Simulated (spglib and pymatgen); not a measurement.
Data:

```xyz
5
Lattice="-1.9486 1.9486 5.4267 1.9486 -1.9486 5.4267 1.9486 1.9486 -5.4267" Properties=species:S:1:pos:R:3 pbc="T T T"
Ho     0.0000     0.0000     0.0000
Fe     0.0000     1.9486     2.7134
Fe     1.9486     0.0000     2.7134
Ge     0.0000     0.0000     6.6616
Ge     0.0000     0.0000     4.1918
```

Problem. Reduce this cell to its standard setting and name the space group.

Solution. Tetragonal, point group 4/mmm, Pearson symbol tI10; the primitive cell holds 5 atoms. Sites, in one of the equivalent choices of origin:

Space group I4/mmm (No. 139); a = 3.8972 Å, b = 3.8972 Å, c = 10.8535 Å, α = 90.00°, β = 90.00°, γ = 90.00°

```tsv
atom	site	symmetry	x	y	z
Ho	2a	4/mmm	0.0000	0.0000	0.0000
Fe	4d	-4m2	0.0000	0.5000	0.2500
Ge	4e	4mm	0.0000	0.0000	0.3862
```

The structure is the DFT-relaxed one (GGA, GGA+U or r2SCAN) of Materials Project entry mp-3065. Analysis: spglib and pymatgen, 0.01 Å.
